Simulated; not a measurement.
Species: Si₂H₄, charge 1, multiplicity 2. 
Geometry from a B3LYP-D3(BJ)/def2-TZVP optimisation:
```
Si
H 1 1.4687
H 1 1.4687 2 120.00
Si 1 2.2401 2 120.00 3 -180.00
H 4 1.4687 1 120.00 2 -180.00
H 4 1.4687 5 120.00 1 -180.00
```
Charge +1, spin multiplicity 2.

Basis-set convergence of Hartree-Fock and CCSD(T) correlation energies (hartree) with the program. Valence correlation only, unless marked. Open shells are spin-unrestricted. No spin-orbit coupling. Non-relativistic.

```
basis            functions       E(HF)  E(corr, CCSD(T))
---------------  ---------  ----------  ----------------
aug-cc-pV(D+d)Z        100  -579.88038          -0.21816
aug-cc-pV(T+d)Z        202         ___               ___
```

Complete the blanks.


- aug-cc-pV(T+d)Z, E(HF): -579.90194
- aug-cc-pV(T+d)Z, E(corr, CCSD(T)): -0.25393
